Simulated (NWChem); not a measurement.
```
           SMILES    formula       geometry optimised at
-  --------------  ---------  --------------------------
A   C1=N[SiH2]CO1   C2H5NOSi  B3LYP/6-31G* (spherical d)
B  O[SiH2]/C=C/Cl  C2H5ClOSi               PBE0/def2-SVP
C    Cl[SiH2]CC=O  C2H5ClOSi               PBE0/def2-SVP
D  O=C/C=N/[SiH3]   C2H5NOSi  B3LYP/6-31G* (spherical d)
```

**Question.** Rank by dipole moment, lowest first, as NWChem gives it at B3LYP/def2-TZVP. Flexible species stand in one conformer each, which need not be the lowest.

**Answer.** B (1.11 D), A (1.84 D), D (2.10 D), C (2.50 D)
